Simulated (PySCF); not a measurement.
Se(Me)(NH2) (CH5NSe), SMILES C[Se]N. Heavy atoms are numbered as in [Se:1]([CH3:2])[NH2:6]. Hydrogens are named by the atom that carries them.

Geometry optimised at PBE-D3(BJ)/def2-SVP. One conformer was computed; it need not be the lowest.

All values below come from PySCF with PBE0/pcSseg-1.

GIAO shieldings, no solvent; atoms alike by connectivity are averaged. δ = σ(ref) − σ: ⁷⁷Se against Me2Se (σ = 1740.1 ppm); ¹³C against TMS (σ = 186.3 ppm); ¹H against TMS (σ = 31.56 ppm); ¹⁵N against NH3 (σ = 267.4 ppm), references at their B3LYP-D3(BJ)/def2-TZVP geometries, non-relativistic.

Task: Estimate the chemical shifts. (The exact figures need the calculation; the answer reports its results.)

Result: 
| nucleus | atoms | count | δ (ppm) |
|---|---|---|---|
| ⁷⁷Se | Se1 | 1 | 555.3 |
| ¹³C | C2 (CH3) | 1 | 30.2 |
| ¹H | H on C2 | 3 | 2.57 |
| ¹H | H on N6 | 2 | 1.82 |
| ¹⁵N | N6 (NH2) | 1 | 31.0 |
